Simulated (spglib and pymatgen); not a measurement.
# Sm2Zn17: a form to analyse

Space group P6₃/mmc (No. 194); a = b = 9.045 Å, c = 8.733 Å, α = β = 90.00°, γ = 120.00°

| atom | site | symmetry | x | y | z |
|---|---|---|---|---|---|
| Sm | 2b | -6m2 | 0.0000 | 0.0000 | 0.2500 |
| Sm | 2d | -6m2 | 0.6667 | 0.3333 | 0.2500 |
| Zn | 4f | 3m. | 0.3333 | 0.6667 | 0.0986 |
| Zn | 6g | .2/m. | 0.5000 | 0.5000 | 0.5000 |
| Zn | 12j | m.. | 0.0367 | 0.3656 | 0.2500 |
| Zn | 12k | .m. | 0.3234 | 0.1617 | 0.0183 |

### Question
Compute the powder pattern for Cu Kα radiation (λ = 1.54184 Å).

### Answer
Simulated powder pattern, Cu Kα, λ = 1.54184 Å (kinematic, ideal powder, no thermal factors, no anomalous dispersion; the 30 strongest lines at most, above 1 %, up to 2θ = 90°):

```json
[
 {"2θ (°)": "24.92", "d (Å)": "3.574", "I/Imax (%)": "5.1", "hkl": "(2 0 -2 1)"},
 {"2θ (°)": "28.41", "d (Å)": "3.141", "I/Imax (%)": "24", "hkl": "(1 1 -2 2)"},
 {"2θ (°)": "30.66", "d (Å)": "2.916", "I/Imax (%)": "4.7", "hkl": "(2 0 -2 2)"},
 {"2θ (°)": "31.92", "d (Å)": "2.804", "I/Imax (%)": "6.9", "hkl": "(2 1 -3 1)"},
 {"2θ (°)": "32.82", "d (Å)": "2.729", "I/Imax (%)": "6.3", "hkl": "(1 0 -1 3)"},
 {"2θ (°)": "34.35", "d (Å)": "2.611", "I/Imax (%)": "40", "hkl": "(3 0 -3 0)"},
 {"2θ (°)": "36.67", "d (Å)": "2.450", "I/Imax (%)": "8.9", "hkl": "(2 1 -3 2)"},
 {"2θ (°)": "38.53", "d (Å)": "2.336", "I/Imax (%)": "34", "hkl": "(2 0 -2 3)"},
 {"2θ (°)": "39.87", "d (Å)": "2.261", "I/Imax (%)": "59", "hkl": "(2 2 -4 0)"},
 {"2θ (°)": "40.24", "d (Å)": "2.241", "I/Imax (%)": "100", "hkl": "(3 0 -3 2)"},
 {"2θ (°)": "41.35", "d (Å)": "2.183", "I/Imax (%)": "33", "hkl": "(0004)"},
 {"2θ (°)": "43.60", "d (Å)": "2.076", "I/Imax (%)": "13", "hkl": "(2 1 -3 3)"},
 {"2θ (°)": "45.16", "d (Å)": "2.008", "I/Imax (%)": "32", "hkl": "(2 2 -4 2)"},
 {"2θ (°)": "46.17", "d (Å)": "1.966", "I/Imax (%)": "4.3", "hkl": "(1 1 -2 4)"},
 {"2θ (°)": "51.95", "d (Å)": "1.760", "I/Imax (%)": "5.7", "hkl": "(3 2 -5 1)"},
 {"2θ (°)": "54.81", "d (Å)": "1.675", "I/Imax (%)": "7.3", "hkl": "(3 0 -3 4)"},
 {"2θ (°)": "57.94", "d (Å)": "1.592", "I/Imax (%)": "10", "hkl": "(4 1 -5 2)"},
 {"2θ (°)": "58.79", "d (Å)": "1.571", "I/Imax (%)": "16", "hkl": "(2 2 -4 4)"},
 {"2θ (°)": "60.55", "d (Å)": "1.529", "I/Imax (%)": "10", "hkl": "(3 2 -5 3)"},
 {"2θ (°)": "61.52", "d (Å)": "1.507", "I/Imax (%)": "5.0", "hkl": "(3 3 -6 0)"},
 {"2θ (°)": "61.66", "d (Å)": "1.504", "I/Imax (%)": "4.5", "hkl": "(2 1 -3 5)"},
 {"2θ (°)": "65.51", "d (Å)": "1.425", "I/Imax (%)": "17", "hkl": "(3 3 -6 2)"},
 {"2θ (°)": "67.61", "d (Å)": "1.386", "I/Imax (%)": "4.7", "hkl": "(1 1 -2 6)"},
 {"2θ (°)": "71.50", "d (Å)": "1.319", "I/Imax (%)": "7.3", "hkl": "(4 2 -6 3)"},
 {"2θ (°)": "72.39", "d (Å)": "1.305", "I/Imax (%)": "19", "hkl": "(6 0 -6 0)"},
 {"2θ (°)": "74.66", "d (Å)": "1.271", "I/Imax (%)": "20", "hkl": "(3 0 -3 6)"},
 {"2θ (°)": "74.98", "d (Å)": "1.267", "I/Imax (%)": "4.6", "hkl": "(5 1 -6 3)"},
 {"2θ (°)": "85.98", "d (Å)": "1.131", "I/Imax (%)": "8.1", "hkl": "(4 4 -8 0)"},
 {"2θ (°)": "86.95", "d (Å)": "1.120", "I/Imax (%)": "14", "hkl": "(6 0 -6 4)"},
 {"2θ (°)": "88.16", "d (Å)": "1.108", "I/Imax (%)": "6.3", "hkl": "(4 1 -5 6)"}
]
```

Coordinates from mp-1198957 of the Materials Project (computed, not measured). Analysis: spglib and pymatgen, 0.01 Å.
